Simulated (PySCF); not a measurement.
Gas-phase reaction: Se(CH₃)₂ + 2 CO + 2 C₂H₄O (ethylene oxide) ⇌ H₂Se + 4 CH₃CO (acetyl)

Method: PySCF energies plus ideal-gas RRHO corrections (1 bar). † marks an energy on the PBE0/def2-TZVP geometry and frequencies; other levels use their own. CCSD(T) freezes the core. 6-31G* has spherical d functions here. Open shells (unrestricted): CH₃CO (acetyl) (multiplicity 2); the rest are closed-shell singlets. B3LYP is the form with VWN-RPA correlation. Se: all electrons, no relativistic terms. CCSD(T) isn't extrapolated to the basis-set limit; its ΔH°(298 K) is 266.7 kJ in def2-SVP and 317.4 kJ in def2-TZVPP. The harmonic model lacks anharmonicity and excited electronic states, which grow with temperature; levels with a mode under 35 cm⁻¹ are left out. Internal rotation in Se(CH₃)₂, CH₃CO (acetyl) is treated as a harmonic vibration of one conformer, which makes the entropy rough.

ΔH° and ΔS° at 298 K: B3LYP/6-31G* 235 kJ, 113 J/K; B3LYP/def2-TZVP† 222 kJ, 113 J/K; CCSD(T)/def2-TZVPP† 317 kJ, 113 J/K.

With the heat capacities included, give log10 K (1 bar) at 500, 1000, 1200, 1800, 2000 K from B3LYP/6-31G*, B3LYP/def2-TZVP†, CCSD(T)/def2-TZVPP†.


```json
[
 {"T (K)": "500", "B3LYP/6-31G*": "-18.5", "B3LYP/def2-TZVP†": "-17.2", "CCSD(T)/def2-TZVPP†": "-27.1"},
 {"T (K)": "1000", "B3LYP/6-31G*": "-6.0", "B3LYP/def2-TZVP†": "-5.4", "CCSD(T)/def2-TZVPP†": "-10.3"},
 {"T (K)": "1200", "B3LYP/6-31G*": "-4.0", "B3LYP/def2-TZVP†": "-3.4", "CCSD(T)/def2-TZVPP†": "-7.5"},
 {"T (K)": "1800", "B3LYP/6-31G*": "-0.5", "B3LYP/def2-TZVP†": "-0.1", "CCSD(T)/def2-TZVPP†": "-2.9"},
 {"T (K)": "2000", "B3LYP/6-31G*": "0.2", "B3LYP/def2-TZVP†": "0.6", "CCSD(T)/def2-TZVPP†": "-1.9"}
]
```
